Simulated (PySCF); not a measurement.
# A small calculation by hand: entropy of an ideal gas

C₂H₃AuN, SMILES C[N+]#[C-]->[Au+], charge +1, multiplicity 1.

The structure is a stationary point at PBE-D3(BJ)/def2-SVP. The spin state was assumed, not searched. The isomer is the one that the SMILES or the coordinates give; other isomers of the formula were not compared. The def2 effective core potentials stand for the cores of Au; spin–orbit coupling is left out.

PySCF with PBE-D3(BJ)/def2-SVP gives the harmonic wavenumbers 152, 152, 358, 377, 377, 1006, 1073, 1073, 1362, 1384, 1384, 2331, 2984, 3095, 3095 cm⁻¹ and the rotational temperatures 7.3146, 0.0583, 0.0583 K. The molar mass is 238.02 g/mol, the symmetry number 3, the spin multiplicity 1.

### Question
Work out the entropy at 298.15 K and 1 atm in the rigid-rotor, harmonic-oscillator model.

### Answer

Translation (Sackur–Tetrode at 1 atm): S = R[1.5 ln M + 2.5 ln T − 1.16487] = 177.0 J/(mol K).
Rotation: q = (√π/σ) T^1.5/√(θA θB θC) = 19300, S = R[ln q + 3/2] = 94.5 J/(mol K).
Vibration: with u = 1.4388 ν/T, each mode gives R[u/(e^u − 1) − ln(1 − e^−u)]:
```
ν (cm⁻¹)  modes     u  S (J/(mol K))
--------  -----  ----  -------------
152           2  0.73          22.15
358           1  1.73           4.73
377           2  1.82           8.80
1006          1  4.85           0.38
1073          2  5.18           0.58
1362          1  6.57           0.09
1384          2  6.68           0.16
```
The stiffer modes add less than 0.005 each. Sum 36.9 J/(mol K).
Spin: R ln 1 = 0.0 J/(mol K).
Total 308.4 J/(mol K); the program's own thermochemistry gives 308.4. Translation makes up 57 % and vibration 12 %. Anharmonicity, hindered rotation and orbital degeneracy are left out.
